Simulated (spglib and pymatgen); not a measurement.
Space group C2/c (No. 15); a = 16.089 Å, b = 7.890 Å, c = 10.912 Å, α = γ = 90.00°, β = 97.91°

| atom | site | symmetry | x | y | z |
|---|---|---|---|---|---|
| Ce | 8f | 1 | 0.1990 | 0.1221 | 0.1810 |
| Ce | 4e | 2 | 0.0000 | 0.5953 | 0.2500 |
| Si | 8f | 1 | 0.1598 | 0.5368 | 0.0298 |
| S | 8f | 1 | 0.3554 | 0.2444 | 0.3519 |
| S | 8f | 1 | 0.1500 | 0.4002 | 0.3389 |
| S | 8f | 1 | 0.2816 | 0.4312 | 0.0859 |
| S | 8f | 1 | 0.0687 | 0.3461 | 0.0434 |
| I | 4e | 2 | 0.0000 | 0.0137 | 0.2500 |

Problem. Do the factor-group analysis of the Γ-point phonons.

Solution. Point group 2/m, 28 atoms in the primitive cell, 84 modes. Γ = 20Ag + 22Bg + 20Au + 22Bu. Acoustic: Au + 2Bu. IR active: 19Au + 20Bu. Raman active: 20Ag + 22Bg. Silent: none. (Labels as in phonopy's character tables, standard setting.)

Problem. State what symmetry allows for the dielectric, piezoelectric and elastic tensors.

Solution. 
| Property | Value |
|---|---|
| Point group | 2/m |
| Centre of inversion | yes |
| Chiral (Sohncke) group | no |
| Spontaneous polarisation | forbidden |
| Dielectric tensor | 4 independent; non-zero ε11, ε22, ε33, ε13 |
| Piezoelectric tensor | all zero |
| Elastic tensor | 13 independent; non-zero C11, C12, C13, C15, C22, C23, C25, C33, C35, C44, C46, C55, C66 |

(Cartesian frame: b along y, a along x; Voigt indices.)

The structure is the DFT-relaxed one (GGA, GGA+U or r2SCAN) of Materials Project entry mp-555409. Worked out with spglib and pymatgen to 0.01 Å.
